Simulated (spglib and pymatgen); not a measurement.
RbHf2Br9 in P2/c

```cif
data_Br18Hf4Rb2
_chemical_formula_sum 'Rb2 Hf4 Br18'
_space_group_name_H-M_alt 'P2/c'
_space_group_IT_number 13
_space_group_name_Hall '-P 2yc'
_cell_length_a 10.12147
_cell_length_b 6.86799
_cell_length_c 13.02970
_cell_angle_alpha 90.000
_cell_angle_beta 113.502
_cell_angle_gamma 90.000
loop_
_atom_site_label
_atom_site_type_symbol
_atom_site_symmetry_multiplicity
_atom_site_Wyckoff_symbol
_atom_site_fract_x
_atom_site_fract_y
_atom_site_fract_z
_atom_site_occupancy
Rb1 Rb 2 f 0.50000 0.41395 0.25000 1
Hf1 Hf 4 g 0.17770 0.73874 0.36687 1
Br1 Br 4 g 0.21403 0.10820 0.04968 1
Br2 Br 4 g 0.38975 0.11210 0.84241 1
Br3 Br 2 e 0.00000 0.03146 0.25000 1
Br4 Br 4 g 0.08200 0.58906 0.15393 1
Br5 Br 4 g 0.29825 0.41801 0.44236 1
```

Problem. Do the factor-group analysis of the Γ-point phonons.

Solution. Point group 2/m, 24 atoms in the primitive cell, 72 modes. Γ = 17Ag + 19Bg + 17Au + 19Bu. Acoustic: Au + 2Bu. IR active: 16Au + 17Bu. Raman active: 17Ag + 19Bg. Silent: none. (Labels as in phonopy's character tables, standard setting.)

Coordinates from mp-1190209 of the Materials Project (computed, not measured). (spglib and pymatgen; tolerance 0.01 Å.)
